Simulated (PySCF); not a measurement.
Breaking a bond: AlF, singlet.

Computed with: UKS-BHandHLYP = unrestricted BHandHLYP/cc-pVDZ run with PySCF; RKS-PBE0 = restricted PBE0/cc-pVDZ (PySCF); RHF/cc-pVDZ (PySCF).

Magnitude of the dipole moment (D; its direction can reverse along the curve, and a method can change to another solution) and Mulliken charge of the fragment that holds Al1:

```json
[
 {"R / Å": "1.33", "μ UKS-BHandHLYP": "0.21", "q UKS-BHandHLYP": "0.56", "μ RKS-PBE0": "0.16", "q RKS-PBE0": "0.51", "μ RHF": "0.06", "q RHF": "0.65"},
 {"R / Å": "1.41", "μ UKS-BHandHLYP": "0.48", "q UKS-BHandHLYP": "0.51", "μ RKS-PBE0": "0.40", "q RKS-PBE0": "0.46", "μ RHF": "0.36", "q RHF": "0.61"},
 {"R / Å": "1.51", "μ UKS-BHandHLYP": "0.85", "q UKS-BHandHLYP": "0.47", "μ RKS-PBE0": "0.75", "q RKS-PBE0": "0.42", "μ RHF": "0.77", "q RHF": "0.57"},
 {"R / Å": "1.58", "μ UKS-BHandHLYP": "1.13", "q UKS-BHandHLYP": "0.46", "μ RKS-PBE0": "1.01", "q RKS-PBE0": "0.41", "μ RHF": "1.09", "q RHF": "0.56"},
 {"R / Å": "1.62", "μ UKS-BHandHLYP": "1.31", "q UKS-BHandHLYP": "0.46", "μ RKS-PBE0": "1.17", "q RKS-PBE0": "0.41", "μ RHF": "1.28", "q RHF": "0.55"},
 {"R / Å": "1.66", "μ UKS-BHandHLYP": "1.49", "q UKS-BHandHLYP": "0.46", "μ RKS-PBE0": "1.33", "q RKS-PBE0": "0.40", "μ RHF": "1.47", "q RHF": "0.55"},
 {"R / Å": "1.70", "μ UKS-BHandHLYP": "1.67", "q UKS-BHandHLYP": "0.46", "μ RKS-PBE0": "1.50", "q RKS-PBE0": "0.41", "μ RHF": "1.68", "q RHF": "0.55"},
 {"R / Å": "1.75", "μ UKS-BHandHLYP": "1.91", "q UKS-BHandHLYP": "0.46", "μ RKS-PBE0": "1.72", "q RKS-PBE0": "0.41", "μ RHF": "1.95", "q RHF": "0.56"},
 {"R / Å": "1.82", "μ UKS-BHandHLYP": "2.26", "q UKS-BHandHLYP": "0.47", "μ RKS-PBE0": "2.05", "q RKS-PBE0": "0.42", "μ RHF": "2.33", "q RHF": "0.57"},
 {"R / Å": "1.93", "μ UKS-BHandHLYP": "2.84", "q UKS-BHandHLYP": "0.50", "μ RKS-PBE0": "2.57", "q RKS-PBE0": "0.44", "μ RHF": "2.98", "q RHF": "0.59"},
 {"R / Å": "2.06", "μ UKS-BHandHLYP": "3.56", "q UKS-BHandHLYP": "0.52", "μ RKS-PBE0": "3.22", "q RKS-PBE0": "0.46", "μ RHF": "3.79", "q RHF": "0.61"},
 {"R / Å": "2.25", "μ UKS-BHandHLYP": "4.64", "q UKS-BHandHLYP": "0.56", "μ RKS-PBE0": "4.18", "q RKS-PBE0": "0.49", "μ RHF": "5.03", "q RHF": "0.65"},
 {"R / Å": "2.50", "μ UKS-BHandHLYP": "6.04", "q UKS-BHandHLYP": "0.59", "μ RKS-PBE0": "5.40", "q RKS-PBE0": "0.52", "μ RHF": "6.69", "q RHF": "0.70"},
 {"R / Å": "2.71", "μ UKS-BHandHLYP": "7.16", "q UKS-BHandHLYP": "0.61", "μ RKS-PBE0": "6.36", "q RKS-PBE0": "0.54", "μ RHF": "8.07", "q RHF": "0.72"},
 {"R / Å": "3.00", "μ UKS-BHandHLYP": "—", "q UKS-BHandHLYP": "—", "μ RKS-PBE0": "7.53", "q RKS-PBE0": "0.54", "μ RHF": "9.90", "q RHF": "0.75"},
 {"R / Å": "3.31", "μ UKS-BHandHLYP": "7.31", "q UKS-BHandHLYP": "0.47", "μ RKS-PBE0": "8.60", "q RKS-PBE0": "0.54", "μ RHF": "11.76", "q RHF": "0.78"},
 {"R / Å": "3.64", "μ UKS-BHandHLYP": "6.41", "q UKS-BHandHLYP": "0.37", "μ RKS-PBE0": "9.54", "q RKS-PBE0": "0.54", "μ RHF": "13.64", "q RHF": "0.81"},
 {"R / Å": "4.09", "μ UKS-BHandHLYP": "5.37", "q UKS-BHandHLYP": "0.27", "μ RKS-PBE0": "10.56", "q RKS-PBE0": "0.54", "μ RHF": "16.10", "q RHF": "0.84"},
 {"R / Å": "4.49", "μ UKS-BHandHLYP": "4.54", "q UKS-BHandHLYP": "0.21", "μ RKS-PBE0": "11.36", "q RKS-PBE0": "0.53", "μ RHF": "18.22", "q RHF": "0.87"},
 {"R / Å": "4.95", "μ UKS-BHandHLYP": "3.67", "q UKS-BHandHLYP": "0.15", "μ RKS-PBE0": "12.27", "q RKS-PBE0": "0.52", "μ RHF": "20.59", "q RHF": "0.89"},
 {"R / Å": "5.87", "μ UKS-BHandHLYP": "2.18", "q UKS-BHandHLYP": "0.08", "μ RKS-PBE0": "14.11", "q RKS-PBE0": "0.51", "μ RHF": "24.95", "q RHF": "0.90"},
 {"R / Å": "6.63", "μ UKS-BHandHLYP": "1.23", "q UKS-BHandHLYP": "0.04", "μ RKS-PBE0": "15.61", "q RKS-PBE0": "0.50", "μ RHF": "28.01", "q RHF": "0.89"}
]
```

A dash means that the run gave no value there, or that the column was ended at a point which the program doubted or which failed a test of continuity chosen for this set; such a test can also cut sound points.

The unrestricted determinant behind UKS-BHandHLYP is spin-contaminated at 3.31 to 6.63 Å (<S²> up to 1.0, against 0.00 for a pure singlet). At the longest distance RKS-PBE0 leaves fractional charges on the fragments, a sign of delocalisation error or of the restricted form. The restricted form behind RKS-PBE0, RHF keeps the bonding electrons paired and can't separate into open-shell fragments.
